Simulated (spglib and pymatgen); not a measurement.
```yaml
crystal:
  lattice:
    - [10.09524, 0.00000, 0.00000]
    - [0.00000, 6.62501, 0.00000]
    - [0.00000, 0.00000, 8.21266]
  atoms:
    - { symbol: Cs, position: [0.17030, 0.25000, 0.63413] }
    - { symbol: Cs, position: [0.82970, 0.75000, 0.36587] }
    - { symbol: Cs, position: [0.32970, 0.75000, 0.13413] }
    - { symbol: Cs, position: [0.67030, 0.25000, 0.86587] }
    - { symbol: Te, position: [0.06735, 0.25000, 0.13829] }
    - { symbol: Te, position: [0.93265, 0.75000, 0.86171] }
    - { symbol: Te, position: [0.43265, 0.75000, 0.63829] }
    - { symbol: Te, position: [0.56735, 0.25000, 0.36171] }
    - { symbol: F, position: [0.13515, 0.04688, 0.97924] }
    - { symbol: F, position: [0.86485, 0.95312, 0.02076] }
    - { symbol: F, position: [0.36485, 0.95312, 0.47924] }
    - { symbol: F, position: [0.63515, 0.04688, 0.52076] }
    - { symbol: F, position: [0.63515, 0.45312, 0.52076] }
    - { symbol: F, position: [0.36485, 0.54688, 0.47924] }
    - { symbol: F, position: [0.86485, 0.54688, 0.02076] }
    - { symbol: F, position: [0.13515, 0.45312, 0.97924] }
    - { symbol: F, position: [0.06943, 0.03648, 0.30785] }
    - { symbol: F, position: [0.93057, 0.96352, 0.69215] }
    - { symbol: F, position: [0.43057, 0.96352, 0.80785] }
    - { symbol: F, position: [0.56943, 0.03648, 0.19215] }
    - { symbol: F, position: [0.56943, 0.46352, 0.19215] }
    - { symbol: F, position: [0.43057, 0.53648, 0.80785] }
    - { symbol: F, position: [0.93057, 0.53648, 0.69215] }
    - { symbol: F, position: [0.06943, 0.46352, 0.30785] }
    - { symbol: F, position: [0.24967, 0.25000, 0.19418] }
    - { symbol: F, position: [0.75033, 0.75000, 0.80582] }
    - { symbol: F, position: [0.25033, 0.75000, 0.69418] }
    - { symbol: F, position: [0.74967, 0.25000, 0.30582] }
```

### Question
Give it as an XYZ file.

### Answer

```xyz
28
Lattice="10.0952 0.0000 0.0000 0.0000 6.6250 0.0000 0.0000 0.0000 8.2127" Properties=species:S:1:pos:R:3 pbc="T T T"
Cs     1.7192     1.6563     5.2079
Cs     8.3760     4.9688     3.0048
Cs     3.3284     4.9688     1.1016
Cs     6.7668     1.6563     7.1111
Te     0.6799     1.6563     1.1357
Te     9.4153     4.9688     7.0769
Te     4.3677     4.9688     5.2421
Te     5.7275     1.6563     2.9706
F      1.3644     0.3106     8.0422
F      8.7309     6.3144     0.1705
F      3.6832     6.3144     3.9358
F      6.4120     0.3106     4.2768
F      6.4120     3.0019     4.2768
F      3.6832     3.6231     3.9358
F      8.7309     3.6231     0.1705
F      1.3644     3.0019     8.0422
F      0.7009     0.2417     2.5283
F      9.3943     6.3833     5.6844
F      4.3467     6.3833     6.6346
F      5.7485     0.2417     1.5781
F      5.7485     3.0708     1.5781
F      4.3467     3.5542     6.6346
F      9.3943     3.5542     5.6844
F      0.7009     3.0708     2.5283
F      2.5205     1.6563     1.5947
F      7.5748     4.9688     6.6179
F      2.5271     4.9688     5.7011
F      7.5681     1.6563     2.5116
```

Structure: Materials Project mp-541628, relaxed with DFT. By spglib and pymatgen, symprec 0.01 Å.
